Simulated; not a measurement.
# Changed inputs in constrained RPA: IrSe2 (1T sheet)

Wanted: the sensitivity and cost of U and J for IrSe2 (1T sheet).

Program: an electronic-structure code. Level of theory: constrained RPA on PBE, plane waves, PAW. Results are calculated unless marked as measured.

Report form: the programs' logs are mostly left out.

## 1. Starting point

The cell holds 3 atoms: 1 Ir and 2 Se. Cell: a = 3.696 Å, b = 3.696 Å, c = 29.947 Å, α = 90.0°, β = 90.0°, γ = 120.0°. Vacuum lies along c.

The structure was relaxed with PBE. The structure was generated from a model, not taken from a measurement. The runs that relaxed it are not among those shown. The program's search for lower electronic states was switched off, so nothing shows that the state found is the lowest. Spin-orbit coupling is left out unless a step names it. The default PAW set here is soft_2. Its files were made with PBE. The Coulomb interaction is cut off across the vacuum.

## 2. Base: Ir t2g + anion p, bands v9 to v1, 6×6×1 mesh, medium accuracy

Constrained RPA screens the interaction with every transition except those inside the target bands, which a later many-body model would treat itself.

Contents of input.yaml:

```yaml
crystal:
  lattice:
    - [2.61333811, -2.61333811, 0.0]
    - [-2.61333811, 0.0, -2.61333811]
    - [17.28985399, 17.28985399, -17.28985399]
  atoms:
    - { symbol: Ir, position: [0.0, 0.0, 0.3184544851] }
    - { symbol: Se, position: [0.3333333333, 0.6666666667, 0.362301623] }
    - { symbol: Se, position: [0.6666666667, 0.3333333333, 0.2746073471] }
  periodic: [true, true, false]
kpoints:
  mp_grid: { grid: [6, 6, 1] }
hamiltonian:
  xc: pbe
scf:
  occupations: { method: gaussian, width: 0.08 }
  n_extra_bands: 19
  max_iter: 150
  lower_state_search: "off"
output:
  crpa:
    kmesh: [6, 6, 1]
    target_bands: [v9, v1]
    projections:
      - { species: Ir, l: d, shell: 5, orbitals: [dxz, dyz, dxy] }
      - { species: Se, l: p, shell: 4 }
  local_orbitals:
    kmesh: [12, 12, 1]
    orbitals:
      - { species: Ir, l: d, shell: 5, orbitals: [dxz, dyz, dxy] }
      - { species: Se, l: p, shell: 4 }
    window: { bands: [v9, v1] }
    seedname: lo
```

Started as:

```
$ dft run input.yaml --threads 8 --pin off --max-ram 14745MiB --backend cpu --events-out ev --progress --plain --runs-dir out
```

Elapsed: 5.3 min, on 8 threads of Arm Neoverse V2, shared host; peak memory 3.2 GiB.

This step gave:

```
U                                                 : 3.529 eV
U prime (inter-orbital)                           : 2.682 eV
J                                                 : 0.4055 eV
bare V                                            : 14.21 eV
bare J                                            : 0.5842 eV
stated bound on U                                 : 0.006532 eV
U over bare V                                     : 0.2484
electrons in the window                           : 17.00
head of the constrained inverse dielectric matrix : 0.5694
least eigenvalue of the projection's overlap      : 0.3094
target functions                                  : 9
bands in the sums                                 : 50
r.m.s. miss of the model bands                    : 0.001025 eV
width of the target bands                         : 6.413 eV
weight of the projected orbitals in the window    : 0.9443
```

On the Ir t2g shell, screening brings the on-site interaction from 14.2 eV down to U = 3.53 eV.

## 3. Changed: 3×3×1 mesh

Edit input.yaml of step 2 so:

```diff
@@ -21,3 +21,3 @@
   crpa:
-    kmesh: [6, 6, 1]
+    kmesh: [3, 3, 1]
     target_bands: [v9, v1]
@@ -26,8 +26 @@
       - { species: Se, l: p, shell: 4 }
-  local_orbitals:
-    kmesh: [12, 12, 1]
-    orbitals:
-      - { species: Ir, l: d, shell: 5, orbitals: [dxz, dyz, dxy] }
-      - { species: Se, l: p, shell: 4 }
-    window: { bands: [v9, v1] }
-    seedname: lo
```

Wall time 42 s (8 threads); peak memory 3 GiB.

This step gave:

```
U                                                 : 3.661 eV
U prime (inter-orbital)                           : 2.810 eV
J                                                 : 0.4077 eV
bare V                                            : 14.27 eV
bare J                                            : 0.5847 eV
stated bound on U                                 : 0.007918 eV
U over bare V                                     : 0.2565
electrons in the window                           : 17.00
head of the constrained inverse dielectric matrix : 0.5723
least eigenvalue of the projection's overlap      : 0.3094
target functions                                  : 9
bands in the sums                                 : 50
width of the target bands                         : 6.413 eV
weight of the projected orbitals in the window    : 0.9443
```

On the Ir t2g shell, screening brings the on-site interaction from 14.3 eV down to U = 3.66 eV.

## 4. Changed: sums over states on smooth products

Edit input.yaml of step 3 so:

```diff
@@ -21,3 +21,3 @@
   crpa:
-    kmesh: [3, 3, 1]
+    kmesh: [6, 6, 1]
     target_bands: [v9, v1]
@@ -26 +26,5 @@
       - { species: Se, l: p, shell: 4 }
+    accuracy: sum_over_states
+    pair_densities: pseudo
+    n_empty_bands: 50
+    ecut_chi: 136
```

Wall time 23 s (8 threads); peak memory 1.1 GiB.

This variant gives U = 3.72 eV against 3.53 eV. It is a finite sum over empty states with no bound on its error and stays out of the table below.

## 5. Changed: sums over states

Edit input.yaml of step 4 so:

```diff
@@ -27,4 +27,3 @@
     accuracy: sum_over_states
-    pair_densities: pseudo
     n_empty_bands: 50
-    ecut_chi: 136
+    ecut_chi: 70
```

Elapsed: 23 s, on 8 threads; peak memory 1.2 GiB.

This variant gives U = 3.57 eV against 3.53 eV. It is a finite sum over empty states with no bound on its error and stays out of the table below.

## 6. Changed: strain -3%

The cell differs from the one that the last finished run ended in (a 3.696 → 3.585 Å, b 3.696 → 3.585 Å).

Edit input.yaml of step 5 so:

```diff
@@ -2,4 +2,4 @@
   lattice:
-    - [2.61333811, -2.61333811, 0.0]
-    - [-2.61333811, 0.0, -2.61333811]
+    - [2.5349379667, -2.5349379667, 0.0]
+    - [-2.5349379667, 0.0, -2.5349379667]
     - [17.28985399, 17.28985399, -17.28985399]
@@ -26,4 +26,8 @@
       - { species: Se, l: p, shell: 4 }
-    accuracy: sum_over_states
-    n_empty_bands: 50
-    ecut_chi: 70
+  local_orbitals:
+    kmesh: [12, 12, 1]
+    orbitals:
+      - { species: Ir, l: d, shell: 5, orbitals: [dxz, dyz, dxy] }
+      - { species: Se, l: p, shell: 4 }
+    window: { bands: [v9, v1] }
+    seedname: lo
```

Run time: 4.7 min. Hardware: 8 threads; peak memory 3.1 GiB.

Numbers from this step:

```
U                                                 : 3.610 eV
U prime (inter-orbital)                           : 2.763 eV
J                                                 : 0.4060 eV
bare V                                            : 14.20 eV
bare J                                            : 0.5839 eV
stated bound on U                                 : 0.006117 eV
U over bare V                                     : 0.2542
electrons in the window                           : 17
head of the constrained inverse dielectric matrix : 0.5724
least eigenvalue of the projection's overlap      : 0.2986
target functions                                  : 9
bands in the sums                                 : 50
r.m.s. miss of the model bands                    : 0.001352 eV
width of the target bands                         : 6.929 eV
weight of the projected orbitals in the window    : 0.9430
```

On the Ir t2g shell, screening brings the on-site interaction from 14.2 eV down to U = 3.61 eV.

## 7. Changed: LDA

This step: constrained RPA on LDA, plane waves, PAW.

input.yaml, the sections that differ from step 6:

```yaml
crystal:
  lattice:
    - [2.61333811, -2.61333811, 0.0]
    - [-2.61333811, 0.0, -2.61333811]
    - [17.28985399, 17.28985399, -17.28985399]
  atoms:
    - { symbol: Ir, position: [0.0, 0.0, 0.3184544851] }
    - { symbol: Se, position: [0.3333333333, 0.6666666667, 0.362301623] }
    - { symbol: Se, position: [0.6666666667, 0.3333333333, 0.2746073471] }
  periodic: [true, true, false]
hamiltonian:
  xc: lda
output:
  crpa:
    kmesh: [6, 6, 1]
    target_bands: [v9, v1]
    projections:
      - { species: Ir, l: d, shell: 5, orbitals: [dxz, dyz, dxy] }
      - { species: Se, l: p, shell: 4 }
# kpoints, scf: as in step 6
```

It took 5.2 min on 8 threads; peak memory 3.1 GiB.

Numbers from this step:

```yaml
u: 3.465 eV
u_prime_inter_orbital: 2.623 eV
j: 0.4027 eV
bare_v: 14.15 eV
bare_j: 0.5813 eV
stated_bound_on_u: 0.006304 eV
u_over_bare_v: 0.2448
electrons_in_the_window: 17.00
head_of_the_constrained_inverse_dielectric_matrix: 0.5620
least_eigenvalue_of_the_projection_s_overlap: 0.3056
target_functions: 9
bands_in_the_sums: 50
width_of_the_target_bands: 6.439 eV
weight_of_the_projected_orbitals_in_the_window: 0.9438
```

On the Ir t2g shell, screening brings the on-site interaction from 14.2 eV down to U = 3.46 eV.

## 8. Side by side

Times are wall times on 8 threads of Arm Neoverse V2, shared host, good to a factor of about two.

```
          run  bare V (eV)  U (eV)  J (eV)  bound on U (eV)  width (eV)     time
target window        14.21   3.529   0.406           0.0065        6.41  5.3 min
   3×3×1 mesh        14.27   3.661   0.408           0.0079        6.41     42 s
   strain -3%        14.20   3.610   0.406           0.0061        6.93  4.7 min
          LDA        14.15   3.465   0.403           0.0063        6.44  5.2 min
```

## 9. Outcome

- target window: U 3.53 eV, J 0.41 eV
- 3×3×1 mesh: U 3.66 eV, J 0.41 eV
- strain -3%: U 3.61 eV, J 0.41 eV
- LDA: U 3.46 eV, J 0.40 eV

In words: 3×3×1 mesh moves U by +0.13 eV at 0.13 times the time. Strain -3% moves U by +0.08 eV. LDA moves U by −0.06 eV. The printed bound covers the solver alone, not the mesh, and no denser mesh than the base was run. The parent state is non-magnetic and the interaction static (zero frequency); U depends on the window and the orbitals, so it belongs to this model alone. Spin-orbit coupling, which is strong for atoms this heavy, is left out. A window that holds the anion p bands defines a model with explicit ligands; its U belongs to that model and is not the U of DFT+U.

[Paths, hosts, dates, memory and timing lines, banners, echoed tables and standing remarks are left out of the program output.]

[Logs are printed without paths, hosts, clocks, repeated set-up lines and the standing remarks that a program may print on its own settings, such as how far it seeks lower states.]

[Runs of the session that timed out or met a known fault of the program may be left out.]

[Hosts, paths, dates, database ids (printed as entryN), source tags and the programs' standing remarks are cut or masked in the printed files.]
